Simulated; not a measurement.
# Ni/C/Ni: conductance against the thickness of the layer, part 5 of 9

How fast does the current through Ni/C/Ni fall with each added layer? Both electrodes are Ni fcc(111); the barrier is C diamond(111) (whole bilayers). In the first transport cell, after relaxation, the nearest pair of electrode and barrier is Ni–C at 1.96 Å, along the normal, at the lower face and Ni–C at 1.96 Å, along the normal, at the upper one. All share a net of side 2.524 Å, which strains the lower electrode by +1.4 % and the barrier by +0.0 %, against typed lattice constants near PBE's. The first steps treat the bulk electrodes alone.

PBE DFT, plane waves, PAW files (the session's first sound run).

So far, conductance g0 of the junction (G₀): step 5 (conductance, atomic planes in the barrier 4, gap between …) 0.344.

## 6. Antiparallel alignment, atomic planes in the barrier 4, gap between the electrodes 6.47 Å

Level of this step: PBE DFT, plane waves, PAW files; ballistic transmission by layer matching between semi-infinite leads.

The upper electrode's moments are reversed. Majority states of one side then meet minority states of the other.

input.yaml reads:

```yaml
crystal:
  lattice:
    - [2.524, 0.0, 0.0]
    - [-1.262, 2.1858481192, 0.0]
    - [0.0, 0.0, 56.7968188769]
  atoms:
    - { symbol: Ni, position: [0.0, 0.0, 0.1232463391], spin: 0.7 }
    - { symbol: Ni, position: [0.33333333, 0.66666667, 0.1587461209], spin: 0.7 }
    - { symbol: Ni, position: [0.66666667, 0.33333333, 0.1942459027], spin: 0.7 }
    - { symbol: Ni, position: [0.0, 0.0, 0.2297456845], spin: 0.7 }
    - { symbol: Ni, position: [0.33333333, 0.66666667, 0.2652454663], spin: 0.7 }
    - { symbol: Ni, position: [0.66666667, 0.33333333, 0.3007452481], spin: 0.7 }
    - { symbol: Ni, position: [0.0, 0.0, 0.3362450299], spin: 0.7 }
    - { symbol: Ni, position: [0.33333333, 0.66666667, 0.3717448117], spin: 0.7 }
    - { symbol: Ni, position: [0.66666667, 0.33333333, 0.4072445935], spin: 0.7 }
    - { symbol: Ni, position: [0.0, 0.0, 0.4430633777], spin: 0.7 }
    - { symbol: C, position: [0.0, 0.0, 0.477623442] }
    - { symbol: C, position: [0.33333333, 0.66666667, 0.4857459885] }
    - { symbol: C, position: [0.33333333, 0.66666667, 0.5137673286] }
    - { symbol: C, position: [0.66666667, 0.33333333, 0.5223770984] }
    - { symbol: Ni, position: [0.66666667, 0.33333333, 0.5569370965], spin: -0.7 }
    - { symbol: Ni, position: [0.0, 0.0, 0.5927554065], spin: -0.7 }
    - { symbol: Ni, position: [0.33333333, 0.66666667, 0.6282551883], spin: -0.7 }
    - { symbol: Ni, position: [0.66666667, 0.33333333, 0.6637549701], spin: -0.7 }
    - { symbol: Ni, position: [0.0, 0.0, 0.6992547519], spin: -0.7 }
    - { symbol: Ni, position: [0.33333333, 0.66666667, 0.7347545337], spin: -0.7 }
    - { symbol: Ni, position: [0.66666667, 0.33333333, 0.7702543155], spin: -0.7 }
    - { symbol: Ni, position: [0.0, 0.0, 0.8057540973], spin: -0.7 }
    - { symbol: Ni, position: [0.33333333, 0.66666667, 0.8412538791], spin: -0.7 }
    - { symbol: Ni, position: [0.66666667, 0.33333333, 0.8767536609], spin: -0.7 }
magnetization:
  spin_polarized: true
kpoints:
  mp_grid: { grid: [12, 12, 1] }
scf:
  occupations: { method: fermi_dirac, width: 0.1 }
  max_iter: 150
hamiltonian:
  xc: pbe
output:
  transmission:
    kmesh: [36, 36]
    e_range: [-0.26, 0.27]
    de: 0.0375
    leads: [[4, 5], [19, 20]]
```

On the command line:

```bash
> dft run input.yaml --threads 4 --pin off --max-ram 12288MiB --backend cpu --events-out ev --progress --plain --runs-dir out
```

Numbers of over 12 decimals in the logs are rounded to 6 here.

What it wrote:

```text
[...]
Crystal: 24 atoms, lattice volume = 313.353 Å³
Basis set: ecut = 420 eV, 6207 PW (Γ)
Bands: 234, of which v1, the nominal top of the filled ones, is band 188 counted from 1 (187 counted from 0)
Symmetry: 6 space group operations
[...]
k-points: 19 of 144 (time reversal used)
[...]
Starting moments: Σ|m| = 14 μB on 20 of 24 sites
Starting magnetic order: compensated ferrimagnet; no operation exchanges its spin sublattices
[...]
SCF iter   1: F=—  HF=-117781.272405 eV  |F-HF|=—  |Δ(HF+E_count)|=         —  Δρ=5.24e-2 (↑5.24e-2 ↓5.23e-2)  dr2=6.89e1  dr2_m=3.57e0  M=-0.003 μB ∫|m|=17.405 μB  β_m=0.30  ethr=3.10e-3  ⟨swp⟩=6.1  Hψ=33231  notcnv=0  defer=616
[...]
SCF iter  21: F=-117794.941211 eV  HF=-117794.941211 eV  |F-HF|=5.10e-8  |Δ(HF+E_count)|=  2.62e-10  Δρ=1.01e-6 (↑1.01e-6 ↓7.24e-7)  dr2=5.00e-8  dr2_m=5.32e-10  M=-0.004 μB ∫|m|=13.580 μB  ethr=1.33e-11  ⟨swp⟩=1.0  Hψ=18080  notcnv=0
SCF 1 converged in 21 iterations: F = -117794.941211 eV  dr2 = 5.00e-8
[...]
transmission: 1093 of 10922 steps passed
transmission: 2186 of 10922 steps passed
[...]
transmission: 10922 of 10922 steps passed
SCF converged after 21 iterations
Magnetization: -0.0040 μB (187.9980 up, 188.0020 down)
Absolute magnetization: 13.5941 μB (∫|ρ↑−ρ↓|, with the PAW one-centre terms)
[...]
Per-site moments (μB) at R_I (Å): [(0.734880, 1.026196), (0.735383, 1.026196), (0.690508, 1.026196), (0.686322, 1.026196), (0.687194, 1.026196), (0.687881, 1.026196), (0.686326, 1.026196), (0.685584, 1.026196), (0.562607, 1.026196), (0.126398, 0.809697), (-0.00885862, 0.630512), (0.00136745, 0.630512), (-0.00143865, 0.634051), (0.00876682, 0.634051), (-0.129541, 0.809695), (-0.562119, 1.026196), (-0.685465, 1.026196), (-0.686485, 1.026196), (-0.688065, 1.026196), (-0.687394, 1.026196), (-0.686510, 1.026196), (-0.690673, 1.026196), (-0.735512, 1.026196), (-0.735026, 1.026196)]
Free energy (F): -117794.941211 eV
[...]
Internal energy: -117793.840895 eV  (E = F + TS)
E sigma→0 (E₀):  -117794.391053 eV
Entropy (-TS):   -1.100316 eV (-45.847 meV/atom)
Fermi energy:    12.428276 eV
[...]
--- Band table (eV; the first three rows and the last of 38) ---
  k-point 0 ↑: bands = [... 184 lower, 11.7542, 11.7718, 11.7718, 11.7918, 11.7918, 11.7999, 11.8073, 11.8073, ... 42 higher]
  k-point 1 ↑: bands = [... 184 lower, 11.7159, 11.7337, 11.7728, 11.7919, 11.8048, 11.8198, 11.8416, 11.8613, ... 42 higher]
  k-point 2 ↑: bands = [... 184 lower, 11.6892, 11.7093, 11.7588, 11.7925, 11.8127, 11.8691, 11.9025, 11.9432, ... 42 higher]
  k-point 18 ↓: bands = [... 184 lower, 12.5572, 12.5587, 12.5626, 13.1755, 13.2603, 16.8804, 16.8851, 16.8902, ... 42 higher]
--- Transmission ---
  basis      : 55 plane waves across, 43 finite elements along
  points     : 127, standing for a mesh of 36 x 36
[...]
filled         : 21.6 meV under the level at which it is neutral
    channels       : 6.412037e-1 up, 1.756173e0 down
[...]
slowest decay  : 0.0185 /Å at (0.3889, 0.0833)
[...]
filled         : 21.3 meV under the level at which it is neutral
    channels       : 1.765432e0 up, 6.412037e-1 down
[...]
slowest decay  : 0.0174 /Å at (0.3889, 0.0833)
  junction   : crystal 0 to crystal 1, 15.38 to 40.03 Å
    transmission   : 3.179413e-1 up, 3.176389e-1 down
[...]
resistance     : 1.4758e-3 Ω µm² beyond half of each lead's own
```

Elapsed: 7 min, on 4 threads of Arm Neoverse V2, shared host; peak memory 2.9 GiB; 26 min of CPU time.

Numbers from this step:

| Quantity | Value |
| --- | --- |
| free energy | -117794.9412 eV |
| magnetization | 0 μB |
| transmission at the Fermi level, spin up | 0.3179 |
| transmission at the Fermi level, spin down | 0.3176 |
| potential step in the lower lead | 5.8 meV |
| potential step in the upper lead | 1.5 meV |
| junction conductance | 4.49e14 S/m² |
| error estimates by source, in the log's order | 0.3, 1.4, 4.5, 2, 1.9 % |
| resistance-area product beyond the leads | 0.001476 Ω um² |

Each spin. Transmission, zone mean against energy, zero at the Fermi level:

```
energy (eV)  transmission, up  transmission, down
     -0.260             0.279               0.282
     -0.223             0.296               0.299
     -0.185             0.291               0.294
     -0.147             0.298               0.301
     -0.110             0.312               0.315
     -0.072             0.342               0.344
     -0.035             0.335               0.335
      0.003             0.318               0.318
      0.040             0.304               0.304
      0.077             0.294               0.296
      0.115             0.302               0.306
      0.152             0.320               0.324
      0.190             0.309               0.309
      0.228             0.308               0.309
      0.265             0.290               0.292
```

Each spin. The open channels, zone mean by energy, zero at the Fermi level:

```
energy (eV)  lower lead, up  upper lead, up  lower lead, down  upper lead, down
     -0.260           0.577            1.48              1.48             0.577
     -0.223           0.600            1.50              1.50             0.600
     -0.185           0.614            1.52              1.52             0.614
     -0.147           0.633            1.53              1.53             0.633
     -0.110           0.632            1.56              1.56             0.632
     -0.072           0.632            1.71              1.71             0.632
     -0.035           0.641            1.74              1.74             0.641
      0.003           0.641            1.77              1.76             0.641
      0.040           0.660            1.81              1.81             0.660
      0.077           0.669            1.86              1.87             0.669
      0.115           0.674            1.99              1.99             0.674
      0.152           0.688            1.94              1.95             0.688
      0.190           0.692            1.67              1.67             0.692
      0.228           0.692            1.38              1.38             0.692
      0.265           0.701            1.26              1.26             0.701
```

Transmission over k1 and k2. At 0.0025 eV from the Fermi level, spin up.

Ten even steps from '0' (0.000) to '9' (0.910), each cell a mean:
```
201000000000000011020000000000000000
001131011111111112210000000000000000
001186466788876646751000000000000000
000045444556665544454200000000000000
000066444455666554444640000000000000
000077545566777766554567400000000000
000088656677888888776656772000000000
000078656778899999988776678400000000
001067556788999999999987655662000000
001046445678999975689998765445321000
100186434567899961037999876543466111
220014444456789997336899987654455111
000000156556678999988999987655565010
000000002776667889999999988765676000
000000000058766677889998877665688000
000000000002776555677888776555688000
000000000000036644455666665444476000
000000000000000454344556655443465000
000000000000000016555667777665566010
000000000000000011652334444433146110
000000000000000001011000000000001000
120000000000000003020000000000000002
```
Columns: k1 (b1) from -0.5 to 0.472; rows upwards: k2 (b2) from -0.5 to 0.472.

Transmission over k1 and k2. At 0.0025 eV from the Fermi level, spin dn.

Ten even steps from '_' (0.000) to '@' (0.932), each cell a mean:
```
..__..__________________________....__::________________________________
____....--..__..__................::::..________________________________
____....%%**==++****########****==**##==..______________________________
________==++==--====++******++++====--++--::____________________________
________++**==--====++++******++++========**==__________________________
________####++====++++**########****++++==++**##--______________________
________####**++++****##%%%%%%%%%%%%####****++**####::__________________
________**##**++**####%%%%@@@@@@@@@@@@%%%%##********##==________________
____..__++**++++**####%%@@@@@@@@@@@@@@@@@@@@%%##**++++****::____________
____..__==++====++**##%%@@@@@@@@##++**%%@@@@@@%%##**++====++--::..______
..____..%%++----==++**##%%@@@@@@**..__--##@@@@@@%%##**====--==****..__..
....____::==========++**##%%@@@@@@##----**@@@@@@@@%%##++======++++....__
______________==++++++++**##%%@@@@@@@@%%%%@@@@@@@@%%##**++++++**++__..__
________________::**********##%%%%@@@@@@@@@@@@@@@@%%####**++**##**______
____________________++##********####%%%%@@@@@@%%%%####****++**####______
______________________::**##++++++++**######%%####****++++++++####______
__________________________--**++======++++**********++========****______
______________________________======--====++++****++++====----++==______
________________________________..**++++++****######****++++==++**__..__
________________________________....++==::------======------..==++....__
__________________________________..__....______________________..______
....______________________________--__::______________________________::
```
Columns: k1 (b1) from -0.5 to 0.472; rows upwards: k2 (b2) from -0.5 to 0.472.

G = 4.5e14 S/m² (1/G = 0.00223 Ω µm²), 0.93 times the parallel value. The largest error estimate is 4.5 %, from the mesh across the current. In the worse lead the potential repeats within 5.8 meV, which the program lets pass. The magnetoresistance is (4.8e14 − 4.5e14) / 4.5e14 = 7.6 %, on conductances with error estimates of 2.8 and 4.5 %. Julliere's model, TMR = 2P² / (1 − P²) for like electrodes, would need P = √(TMR / (2 + TMR)) = 0.19.

[end of part 5 of 9]

[Logs are printed without paths, hosts, clocks, repeated set-up lines and the standing remarks that a program may print on its own settings, such as how far it seeks lower states.]

[Hosts, paths, dates, database ids (printed as entryN), source tags and the programs' standing remarks are cut or masked in the printed files.]
